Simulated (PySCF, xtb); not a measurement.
Mg(GeH3)(OSiH3) (GeH6MgOSi), SMILES [SiH3][O][Mg][GeH3].

GFN2-xTB run with xtb at its own geometry gives an orbital gap of 3.10 eV and a dipole moment of 3.60 D.

Geometry optimised at B3LYP-D3(BJ)/def2-SVP. The structure was generated by enumeration; whether it is a known compound was not checked. One conformer was computed; it need not be the lowest.

Task: What does PBE/def2-TZVP run with PySCF give? (The exact figures need the calculation; the answer reports its results.)

Result: gap 4.51 eV (levels -6.54 and -2.03 eV), dipole 1.24 D.
